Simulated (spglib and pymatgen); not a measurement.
## Ca3Cd2 in P4₂/mnm

Space group P4₂/mnm (No. 136); a = 8.7946 Å, b = 8.7946 Å, c = 8.0705 Å, α = 90.00°, β = 90.00°, γ = 90.00°

```
atom  site  symmetry       x       y       z
----  ----  --------  ------  ------  ------
Ca      4f      m.2m  0.1454  0.1454  0.0000
Ca      4g      m.2m  0.1993  0.1993  0.5000
Ca      4d      -4..  0.0000  0.5000  0.2500
Cd      8j       ..m  0.3761  0.3761  0.1930
```

Task: Do the factor-group analysis of the Γ-point phonons.

Result: Point group 4/mmm, 20 atoms in the primitive cell, 60 modes. Γ = 4A1g + 3A2g + 4B1g + 5B2g + 7Eg + 2A1u + 5A2u + 4B1u + B2u + 9Eu. Acoustic: A2u + Eu. IR active: 4A2u + 8Eu. Raman active: 4A1g + 4B1g + 5B2g + 7Eg. Silent: 3A2g + 2A1u + 4B1u + B2u. (Labels as in phonopy's character tables, standard setting.)

Coordinates from mp-18167 of the Materials Project (computed, not measured). By spglib and pymatgen, symprec 0.01 Å.
